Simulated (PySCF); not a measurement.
Worked example: dipole moment from atomic charges

Br3Si, SMILES Br[Si](Br)Br, multiplicity 2. Atoms are numbered in the order given.

```xyz
4

Br     1.8365     1.0603    -0.0866
Si     0.0000     0.0000     0.6495
Br    -1.8365     1.0603    -0.0866
Br     0.0000    -2.1206    -0.0866
```
Charge 0, spin multiplicity 2.

Coordinates come from a B3LYP-D3(BJ)/def2-SVP optimisation. The isomer is the one that the SMILES or the coordinates give; other isomers of the formula were not compared.

Charges (e) from ωB97X/def2-TZVP (PySCF):

```csv
atom,Mulliken,ESP fit
Br1,-0.130,-0.045
Si2,0.390,0.133
Br3,-0.130,-0.045
Br4,-0.130,-0.042
```

The dipole moment of the full density is 0.53 D.

What dipole moment does each set of point charges give, and which comes closer to that of the density?


μ = Σ q r, and 1 e Å = 4.8032 D.
Mulliken: Σ q r = (0.000, 0.000, 0.287) e Å, |μ| = 1.38 D.
ESP fit: Σ q r = (0.000, -0.006, 0.098) e Å, |μ| = 0.47 D.
ESP fit comes closer in size. Point charges leave out the atoms' own dipoles (lone pairs, polarised bonds); fits to the potential absorb them, partitions of the density don't.
